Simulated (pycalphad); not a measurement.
CALPHAD calculation (pycalphad, COST 507 light-alloy database (1999)), 1 atm. These are 1990s assessments: newer ones move some temperatures and phases. Kinetics are ignored, which matters at the lower temperatures.

### Question
How does the equilibrium phase assembly of Mn-0.06881Al (wt.%) change on cooling from 1650 K to 500 K?

### Answer
```json
[
 {"T (K)": "1520.2", "phases above": "liquid", "phases below": "bcc + liquid"},
 {"T (K)": "1519.8", "phases above": "bcc + liquid", "phases below": "bcc"},
 {"T (K)": "1411.0", "phases above": "bcc", "phases below": "fcc"},
 {"T (K)": "1358.0", "phases above": "fcc", "phases below": "β-Mn + fcc"},
 {"T (K)": "1357.5", "phases above": "β-Mn + fcc", "phases below": "β-Mn"},
 {"T (K)": "977.5", "phases above": "β-Mn", "phases below": "α-Mn + β-Mn"},
 {"T (K)": "975.0", "phases above": "α-Mn + β-Mn", "phases below": "α-Mn"}
]
```
Changes were sought between steps of 50 K, so a narrower field can be missed.
